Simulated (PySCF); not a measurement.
Gas-phase reaction: 2 AlCl + 2 F₂ → AlCl₂F + AlF₃

Computed with PySCF and rigid-rotor harmonic-oscillator thermochemistry at 1 bar. The comparison is the NASA 1993 polynomial table, which mixes measured and estimated data. After a fit of one offset per element over all species, the range-separated, M06-2X, PBE0/def2-QZVP and CCSD(T)/def2-TZVPP enthalpies, where run, lie to one side of the table for AlCl (-22 kJ/mol): a fault of the table's entry, another state or a shared error of the levels is possible; this was not checked at source. † marks an energy on the PBE0/def2-TZVP geometry and frequencies. MP2 and CCSD(T) freeze the core. All species are closed-shell singlets. B3LYP is the form with VWN-RPA correlation. MP2 isn't extrapolated to the basis-set limit; its ΔH°(298 K) is -1932.8 kJ in def2-SVP and -1978.6 kJ in def2-TZVPP. CCSD(T) isn't extrapolated to the basis-set limit; its ΔH°(298 K) is -1820.5 kJ in def2-SVP and -1873.8 kJ in def2-TZVPP. The harmonic model lacks anharmonicity and excited electronic states, which grow with temperature; levels with a mode under 35 cm⁻¹ are left out. The table's entry may be an old estimate for AlCl, AlCl₂F, AlF₃ (not checked at source).

log10 K (1 bar standard state):

```csv
T (K),table,B3LYP/def2-TZVP†,CCSD(T)/def2-SVP†,CCSD(T)/def2-TZVPP†,MP2/def2-SVP†,MP2/def2-TZVPP†
500,183.9,177.3,176.0,181.6,187.8,192.5
800,109.7,105.6,104.8,108.3,112.1,115.1
1600,48.0,46.1,45.7,47.4,49.4,50.9
2000,35.7,34.3,33.9,35.3,36.9,38.1
2500,25.9,24.8,24.6,25.7,26.9,27.9
```
Ten kJ in ΔG° is worth 1.04 decades in K at 500 K and 0.21 at 2500 K.
